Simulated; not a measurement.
Habitual settings against a tight run: LiScTl2Cl6 (P1, 10 atoms in the cell)

Self-consistent single point.

```yaml
crystal:
  lattice:
    - [0.00000, 5.07508, 5.07508]
    - [5.07508, 0.00000, 5.07508]
    - [5.07508, 5.07508, 0.00000]
  atoms:
    - { symbol: Li, position: [0.49218, 0.49881, 0.51452] }
    - { symbol: Sc, position: [0.99422, 0.00270, 0.00139] }
    - { symbol: Tl, position: [0.25718, 0.24039, 0.25698] }
    - { symbol: Tl, position: [0.76037, 0.74899, 0.74473] }
    - { symbol: Cl, position: [0.76320, 0.25116, 0.23863] }
    - { symbol: Cl, position: [0.24204, 0.75492, 0.74692] }
    - { symbol: Cl, position: [0.23160, 0.76425, 0.24536] }
    - { symbol: Cl, position: [0.76067, 0.23193, 0.76155] }
    - { symbol: Cl, position: [0.24657, 0.23848, 0.74786] }
    - { symbol: Cl, position: [0.75197, 0.76837, 0.24206] }
```

Method of the run: PBEsol, default PAW files made with PBE (plane waves).

Base settings: basis.ecutwfc = 420 eV; kpoints.mp_grid.grid = 3 3 3; hamiltonian.xc = pbesol; hamiltonian.pseudopotentials = {kind: paw} (the program's default PAW files); scf.occupations.method = gaussian; scf.occupations.width = 0.01 eV.

Tight run (finer mesh or higher cutoff; not a proven limit): basis.ecutwfc: 420 eV → 590 eV; kpoints.mp_grid.grid: 3 3 3 → 5 5 5; scf.convergence.dr2_threshold: default (1e-07 eV) → 1e-09 eV. It gave top of the valence band (on the code's own zero) 2.72 eV; gap on the k-point mesh 3.79 eV; pressure -1.25 GPa; largest force (vector length) 0.614 eV/Å.

Quick runs, as changes from the base:
- A: the base itself
- B: basis.ecutwfc: 420 eV → 250 eV; scf.occupations.method: gaussian → fermi_dirac; scf.occupations.width: 0.01 eV → 0.5 eV; scf.convergence.dr2_threshold: default (1e-07 eV) → 0.001 eV
- C: basis.ecutwfc: 420 eV → 335 eV; kpoints.mp_grid.grid: 3 3 3 → 2 2 2
- D: basis.ecutwfc: 420 eV → 295 eV; kpoints.mp_grid.grid: 3 3 3 → 4 4 4; kpoints.mp_grid.shift: default → 0.5 0.5 0.5
- E: basis.ecutwfc: 420 eV → 250 eV; kpoints.mp_grid.grid: 3 3 3 → 1 1 1; scf.occupations.method: gaussian → fermi_dirac; scf.occupations.width: 0.01 eV → 0.5 eV; kpoints.mp_grid.shift: default → 0.5 0.5 0.5; scf.convergence.dr2_threshold: default (1e-07 eV) → 0.001 eV
- F: basis.ecutwfc: 420 eV → 210 eV; kpoints.mp_grid.grid: 3 3 3 → 2 2 2; hamiltonian.xc: pbesol → lda; scf.convergence.dr2_threshold: default (1e-07 eV) → 0.001 eV [LDA (PW92)]

Energies are extrapolated to zero smearing width, which holds to low order in the width alone.

Dashes: gap of E, left out as unsure on this mesh or at this smearing; energy of F, another energy zero.

Gaps are read on each run's own mesh, which may miss the band edges.

† marks runs with another functional, U, potentials or spin treatment: their distance from the tight run is not a convergence error alone.

The count of work is k-points × plane waves × bands × iterations; it is no time. 

Pressures in the table are the program's without its Pulay estimate, at a fixed set of plane waves; the tight run's value above holds the estimate.

The starting cell comes from a database of computed structures (which also holds hypothetical and non-ambient phases and stackings), without a prior relaxation at this level. Its atoms were displaced at random from the sites of space group no. 225. Spin-orbit coupling is off.

| run | energy less tight (meV/atom) | pressure less tight (GPa) | largest miss in a force vector (eV/Å) | gap on the mesh less tight (eV) | count of work / tight |
|---|---|---|---|---|---|
| A | 0.3 | -0.01 | 0.000 | 0.001 | 0.10 |
| B | 231.5 | -8.73 | 0.109 | 0.144 | 0.051 |
| C | 12.9 | 0.04 | 0.017 | -0.034 | 0.036 |
| D | 26.0 | -1.60 | 0.004 | 0.064 | 0.14 |
| E | 240.2 | -8.00 | 0.162 | – | 0.0036 |
| F† | – | -34.13 | 0.124 | -0.185 | 0.018 |

Among the runs at the tight run's level, the energy misses run from 0.3 to 240.2 meV/atom.

Keys are those of the program.
